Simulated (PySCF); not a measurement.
Tautomers of CC(=O)CC#N. Isolated molecules, 0 K electronic values unless said otherwise. One relaxed conformer stands for each flexible species; it need not be the lowest. Strings in code marks are SMILES.

These are PySCF with PBE-D3(BJ)/def2-TZVP // CAM-B3LYP-D3(BJ)/def2-TZVP values and carry that method's errors. All candidates: neutral, multiplicity 1. Delta-SCF ions had no search for a lower state. 

```yaml
vertical ionisation energy (Delta-SCF): 9.14 eV
HOMO: -6.05 eV
HOMO–LUMO gap: 4.37 eV
```

Q: Identify which member has these values.
(A) `C/C(O)=C/C#N`
(B) `C/C(O)=C\C#N`
(C) `CC(=O)CC#N`
(D) `C=C(O)CC#N`

A: B, `C/C(O)=C\C#N`. The others give `CC(=O)CC#N`: 9.89 eV, -6.42 eV, 4.12 eV; `C/C(O)=C/C#N`: 9.31 eV, -6.20 eV, 4.40 eV; `C=C(O)CC#N`: 9.48 eV, -6.13 eV, 5.17 eV
